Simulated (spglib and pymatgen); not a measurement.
Space group Cmcm (No. 63); a = 8.128 Å, b = 17.689 Å, c = 5.110 Å, α = β = γ = 90.00°

```
atom  site  symmetry       x       y       z
----  ----  --------  ------  ------  ------
Ho      4c       m2m  0.0000  0.1263  0.2500
Fe      8d        -1  0.2500  0.2500  0.0000
Fe      8e       2..  0.2497  0.0000  0.0000
Fe      8g       ..m  0.2495  0.3750  0.2500
Ge      4c       m2m  0.0000  0.0423  0.7500
Ge      4c       m2m  0.0000  0.4585  0.2500
Ge      4c       m2m  0.0000  0.2107  0.7500
Ge      4c       m2m  0.0000  0.2947  0.2500
Ge      8g       ..m  0.3464  0.1245  0.2500
```

Task: Do the factor-group analysis of the Γ-point phonons.

Result: Point group mmm, 26 atoms in the primitive cell, 78 modes. Γ = 10Ag + 11B1g + 4B2g + 8B3g + 6Au + 12B1u + 14B2u + 13B3u. Acoustic: B1u + B2u + B3u. IR active: 11B1u + 13B2u + 12B3u. Raman active: 10Ag + 11B1g + 4B2g + 8B3g. Silent: 6Au. (Labels as in phonopy's character tables, standard setting.)

The structure is the DFT-relaxed one (GGA, GGA+U or r2SCAN) of Materials Project entry mp-1193628. By spglib and pymatgen, symprec 0.01 Å.
